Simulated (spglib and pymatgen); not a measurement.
```
CELL_PARAMETERS angstrom
      5.59800    -3.90221     0.00000
      5.59800     3.90221     0.00000
     -2.91756     0.00000     9.39358
ATOMIC_POSITIONS crystal
  Os 0.56827 0.56827 0.72207
  Os 0.43173 0.43173 0.27793
  C  0.77701 0.41255 0.85692
  C  0.22299 0.58745 0.14308
  C  0.58745 0.22299 0.14308
  C  0.41255 0.77701 0.85692
  C  0.26271 0.26271 0.28529
  C  0.73729 0.73729 0.71471
  I  0.25970 0.74030 0.50000
  I  0.74030 0.25970 0.50000
  I  0.67822 0.67822 0.26868
  I  0.32178 0.32178 0.73132
  O  0.09433 0.68907 0.06612
  O  0.90567 0.31093 0.93388
  O  0.31093 0.90567 0.93388
  O  0.68907 0.09433 0.06612
  O  0.15854 0.15854 0.28269
  O  0.84146 0.84146 0.71731
```

**Question.** Give the reciprocal lattice vectors (with 2π) and the volume of the Brillouin zone.

**Answer.** rows in 1/Å:
```
 0.5612  -0.8051   0.1743
 0.5612   0.8051   0.1743
 0.0000   0.0000   0.6689
```

Zone volume 0.6044 Å⁻³.

**Question.** Reduce the Γ-centred 7×7×5 Monkhorst–Pack mesh by symmetry and time reversal: how many points are left?

**Answer.** 72 of 245.

Coordinates from mp-616196 of the Materials Project (computed, not measured). (spglib and pymatgen; tolerance 0.01 Å.)
